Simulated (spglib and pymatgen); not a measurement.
# In₅AgSe₈ in P-42m

```cif
data_AgIn5Se8
_chemical_formula_sum 'In5 Ag1 Se8'
_space_group_name_H-M_alt 'P-42m'
_space_group_IT_number 111
_space_group_name_Hall 'P -4 2'
_cell_length_a 5.84277
_cell_length_b 5.84277
_cell_length_c 11.94164
_cell_angle_alpha 90.000
_cell_angle_beta 90.000
_cell_angle_gamma 90.000
loop_
_atom_site_label
_atom_site_type_symbol
_atom_site_symmetry_multiplicity
_atom_site_Wyckoff_symbol
_atom_site_fract_x
_atom_site_fract_y
_atom_site_fract_z
_atom_site_occupancy
In1 In 4 m 0.00000 0.50000 0.25410 1
In2 In 1 d 0.50000 0.50000 0.00000 1
Ag1 Ag 1 c 0.00000 0.00000 0.50000 1
Se1 Se 4 n 0.22819 0.22819 0.11312 1
Se2 Se 4 n 0.27121 0.27121 0.61920 1
```

Question: Do the factor-group analysis of the Γ-point phonons.

Answer: Point group -42m, 14 atoms in the primitive cell, 42 modes. Γ = 5A1 + 3A2 + 3B1 + 7B2 + 12E. Acoustic: B2 + E. IR active: 6B2 + 11E. Raman active: 5A1 + 3B1 + 6B2 + 11E. Silent: 3A2. (Labels as in phonopy's character tables, standard setting.)

The structure is the DFT-relaxed one (GGA, GGA+U or r2SCAN) of Materials Project entry mp-571103. Analysis: spglib and pymatgen, 0.01 Å.
